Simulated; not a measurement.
A set of cells, compared by their Bader charge of C.

Cell A: a cell of composition Ti31CN32, 5.29 g/cm³, lattice held at the given values, so it may be under stress; metallic (partly filled levels) with PBE; spin state with PBE: run without spin, k-point mesh 3×3×3.
```
CELL_PARAMETERS angstrom
      8.48250     0.00000     0.00000
      0.00000     8.48250     0.00000
      0.00000     0.00000     8.48250
ATOMIC_POSITIONS crystal
  Ti 0.00089 0.00082 0.99862
  N  0.24998 0.99797 0.99982
  Ti 0.99828 0.25191 0.25033
  N  0.24819 0.24812 0.24956
  Ti 0.25198 0.99821 0.25033
  N  0.00001 0.99994 0.24941
  Ti 0.24798 0.24791 0.99922
  N  0.99804 0.24990 0.99982
  Ti 0.00523 0.00516 0.50049
  N  0.25211 0.99609 0.49947
  Ti 0.99704 0.25238 0.74853
  N  0.24672 0.24665 0.75032
  Ti 0.25245 0.99697 0.74852
  N  0.00071 0.00063 0.74958
  Ti 0.25331 0.25324 0.50049
  N  0.99616 0.25204 0.49947
  Ti 0.99852 0.49901 0.00084
  N  0.24752 0.49752 0.00072
  Ti 0.00341 0.74815 0.24716
  N  0.25078 0.74752 0.24897
  Ti 0.25315 0.49718 0.25571
  N  0.99744 0.50018 0.25028
  Ti 0.24811 0.74738 0.99892
  N  0.00039 0.74981 0.99918
  Ti 0.99491 0.49746 0.49861
  N  0.23817 0.49758 0.50024
  Ti 0.00062 0.74806 0.75127
  N  0.25189 0.74680 0.74909
  Ti 0.25031 0.49645 0.74519
  N  0.99500 0.50002 0.74893
  Ti 0.24222 0.73965 0.49951
  N  0.00569 0.75123 0.49861
  Ti 0.49908 0.99845 0.00085
  N  0.74988 0.00032 0.99918
  Ti 0.49725 0.25308 0.25571
  N  0.74760 0.25071 0.24897
  Ti 0.74823 0.00334 0.24716
  N  0.50025 0.99736 0.25029
  Ti 0.74745 0.24804 0.99892
  N  0.49759 0.24745 0.00072
  Ti 0.49753 0.99484 0.49861
  N  0.75130 0.00562 0.49861
  Ti 0.49652 0.25023 0.74519
  N  0.74687 0.25182 0.74909
  Ti 0.74813 0.00055 0.75127
  N  0.50009 0.99493 0.74893
  Ti 0.73973 0.24215 0.49951
  N  0.49765 0.23809 0.50024
  Ti 0.49696 0.49688 0.99957
  N  0.74728 0.50005 0.99725
  Ti 0.49630 0.74350 0.24022
  N  0.75107 0.75099 0.24935
  Ti 0.74358 0.49622 0.24022
  N  0.49713 0.49705 0.24227
  Ti 0.75320 0.75313 0.00088
  N  0.50012 0.74720 0.99726
  N  0.71814 0.50998 0.49331
  Ti 0.50523 0.73805 0.75352
  N  0.75697 0.75690 0.75313
  Ti 0.73811 0.50517 0.75349
  N  0.48567 0.48560 0.76216
  Ti 0.76950 0.76942 0.49523
  N  0.51006 0.71804 0.49333
  C  0.59893 0.59884 0.55070
```

Cell B: a cell of composition Ti32CN32, 5.42 g/cm³, lattice held at the given values, so it may be under stress; metallic (partly filled levels) with PBE; spin state with PBE: run without spin, k-point mesh 3×3×3.
```yaml
crystal:
  lattice:
    - [8.48250, 0.00000, 0.00000]
    - [0.00000, 8.48250, 0.00000]
    - [0.00000, 0.00000, 8.48250]
  atoms:
    - { symbol: Ti, position: [0.00569, 0.00569, 0.00569] }
    - { symbol: N, position: [0.25086, 0.00070, 0.00070] }
    - { symbol: Ti, position: [0.99990, 0.25097, 0.25097] }
    - { symbol: N, position: [0.25025, 0.25025, 0.25025] }
    - { symbol: Ti, position: [0.25097, 0.99990, 0.25097] }
    - { symbol: N, position: [0.00070, 0.00070, 0.25086] }
    - { symbol: Ti, position: [0.25097, 0.25097, 0.99990] }
    - { symbol: N, position: [0.00070, 0.25086, 0.00070] }
    - { symbol: Ti, position: [0.00134, 0.00134, 0.49796] }
    - { symbol: N, position: [0.25135, 0.00067, 0.49865] }
    - { symbol: Ti, position: [0.00134, 0.25204, 0.74866] }
    - { symbol: N, position: [0.25135, 0.25135, 0.74933] }
    - { symbol: Ti, position: [0.25204, 0.00134, 0.74866] }
    - { symbol: N, position: [0.01641, 0.01641, 0.73359] }
    - { symbol: Ti, position: [0.25127, 0.25127, 0.49873] }
    - { symbol: N, position: [0.00067, 0.25135, 0.49865] }
    - { symbol: Ti, position: [0.00134, 0.49796, 0.00134] }
    - { symbol: N, position: [0.25135, 0.49865, 0.00067] }
    - { symbol: Ti, position: [0.00134, 0.74866, 0.25204] }
    - { symbol: N, position: [0.25135, 0.74933, 0.25135] }
    - { symbol: Ti, position: [0.25127, 0.49873, 0.25127] }
    - { symbol: N, position: [0.00067, 0.49865, 0.25135] }
    - { symbol: Ti, position: [0.25204, 0.74866, 0.00134] }
    - { symbol: N, position: [0.01641, 0.73359, 0.01641] }
    - { symbol: Ti, position: [0.99990, 0.49903, 0.49903] }
    - { symbol: N, position: [0.25025, 0.49975, 0.49975] }
    - { symbol: Ti, position: [0.00569, 0.74431, 0.74431] }
    - { symbol: N, position: [0.25086, 0.74930, 0.74930] }
    - { symbol: Ti, position: [0.25097, 0.49903, 0.75010] }
    - { symbol: N, position: [0.00070, 0.49914, 0.74930] }
    - { symbol: Ti, position: [0.25097, 0.75010, 0.49903] }
    - { symbol: N, position: [0.00070, 0.74930, 0.49914] }
    - { symbol: Ti, position: [0.49796, 0.00134, 0.00134] }
    - { symbol: N, position: [0.73359, 0.01641, 0.01641] }
    - { symbol: Ti, position: [0.49873, 0.25127, 0.25127] }
    - { symbol: N, position: [0.74933, 0.25135, 0.25135] }
    - { symbol: Ti, position: [0.74866, 0.00134, 0.25204] }
    - { symbol: N, position: [0.49865, 0.00067, 0.25135] }
    - { symbol: Ti, position: [0.74866, 0.25204, 0.00134] }
    - { symbol: N, position: [0.49865, 0.25135, 0.00067] }
    - { symbol: Ti, position: [0.49903, 0.99990, 0.49903] }
    - { symbol: N, position: [0.74930, 0.00070, 0.49914] }
    - { symbol: Ti, position: [0.49903, 0.25097, 0.75010] }
    - { symbol: N, position: [0.74930, 0.25086, 0.74930] }
    - { symbol: Ti, position: [0.74431, 0.00569, 0.74431] }
    - { symbol: N, position: [0.49914, 0.00070, 0.74930] }
    - { symbol: Ti, position: [0.75010, 0.25097, 0.49903] }
    - { symbol: N, position: [0.49975, 0.25025, 0.49975] }
    - { symbol: Ti, position: [0.49903, 0.49903, 0.99990] }
    - { symbol: N, position: [0.74930, 0.49914, 0.00070] }
    - { symbol: Ti, position: [0.49903, 0.75010, 0.25097] }
    - { symbol: N, position: [0.74930, 0.74930, 0.25086] }
    - { symbol: Ti, position: [0.75010, 0.49903, 0.25097] }
    - { symbol: N, position: [0.49975, 0.49975, 0.25025] }
    - { symbol: Ti, position: [0.74431, 0.74431, 0.00569] }
    - { symbol: N, position: [0.49914, 0.74930, 0.00070] }
    - { symbol: Ti, position: [0.49873, 0.49873, 0.49873] }
    - { symbol: N, position: [0.74933, 0.49865, 0.49865] }
    - { symbol: Ti, position: [0.49796, 0.74866, 0.74866] }
    - { symbol: N, position: [0.73359, 0.73359, 0.73359] }
    - { symbol: Ti, position: [0.74866, 0.49796, 0.74866] }
    - { symbol: N, position: [0.49865, 0.49865, 0.74933] }
    - { symbol: Ti, position: [0.74866, 0.74866, 0.49796] }
    - { symbol: N, position: [0.49865, 0.74933, 0.49865] }
    - { symbol: C, position: [0.87500, 0.87500, 0.87500] }
```

Plane-wave PAW calculations with the program, its PAW set soft_1, cutoff 420 eV. The structures are at rest with PBE, within the held lattices. Neutral cells; Fermi-Dirac smearing of at most 0.05 eV in the solids, energies taken to zero width. Larger cells are relaxed from a start prepared with the learned potential CHGNet, on a coarser mesh till forces fall under 0.03 eV/Å, which some starts already meet. No structure search was made; lower ones may exist. No correction for cell size. A dispersion term ran beside these levels; it doesn't touch the electrons. Electrons of density maxima off the nuclei are shared among the atoms. Mean over the atoms, with the range where they differ; positive means electrons lost.

Q: What does PBE give for the Bader charge of C of each cell (e)?

A: 
```json
[
 {"cell": "A", "PBE": "0.59"},
 {"cell": "B", "PBE": "-0.89"}
]
```

With PBE the value of A exceeds that of B by 1.48 e.
